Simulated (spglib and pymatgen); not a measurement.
## LiNiO2 structure problem

```yaml
crystal:
  lattice:
    - [4.99870, 0.00000, 0.00000]
    - [2.43713, 4.38387, 0.00000]
    - [0.88381, 1.39233, 4.78807]
  atoms:
    - { symbol: Li, position: [0.01610, 0.98213, 0.00700] }
    - { symbol: Li, position: [0.33319, 0.33882, 0.99888] }
    - { symbol: Li, position: [0.65628, 0.67536, 0.99536] }
    - { symbol: Ni, position: [0.66568, 0.16469, 0.49932] }
    - { symbol: Ni, position: [0.33200, 0.83138, 0.50020] }
    - { symbol: Ni, position: [0.00018, 0.50223, 0.50023] }
    - { symbol: O, position: [0.00865, 0.21321, 0.28195] }
    - { symbol: O, position: [0.64383, 0.92128, 0.27570] }
    - { symbol: O, position: [0.33641, 0.59904, 0.27170] }
    - { symbol: O, position: [0.34820, 0.07296, 0.71750] }
    - { symbol: O, position: [0.63925, 0.44125, 0.71797] }
    - { symbol: O, position: [0.02023, 0.75772, 0.73406] }
```

**Question.** Determine the space group and list the independent atoms.

**Answer.** Triclinic, point group 1, Pearson symbol aP12; the primitive cell holds 12 atoms. Sites, in one of the equivalent choices of origin:

Space group P1 (No. 1); a = 4.9987 Å, b = 5.0158 Å, c = 5.0641 Å, α = 71.03°, β = 79.95°, γ = 60.93°

```
atom  site  symmetry       x       y       z
----  ----  --------  ------  ------  ------
Li      1a         1  0.0161  0.9821  0.0070
Li      1a         1  0.3332  0.3388  0.9989
Li      1a         1  0.6563  0.6754  0.9954
Ni      1a         1  0.6657  0.1647  0.4993
Ni      1a         1  0.3320  0.8314  0.5002
Ni      1a         1  0.0002  0.5022  0.5002
O       1a         1  0.0086  0.2132  0.2819
O       1a         1  0.6438  0.9213  0.2757
O       1a         1  0.3364  0.5990  0.2717
O       1a         1  0.3482  0.0730  0.7175
O       1a         1  0.6392  0.4412  0.7180
O       1a         1  0.0202  0.7577  0.7341
```

The structure is the DFT-relaxed one (GGA, GGA+U or r2SCAN) of Materials Project entry mp-2348641. (spglib and pymatgen; tolerance 0.01 Å.)
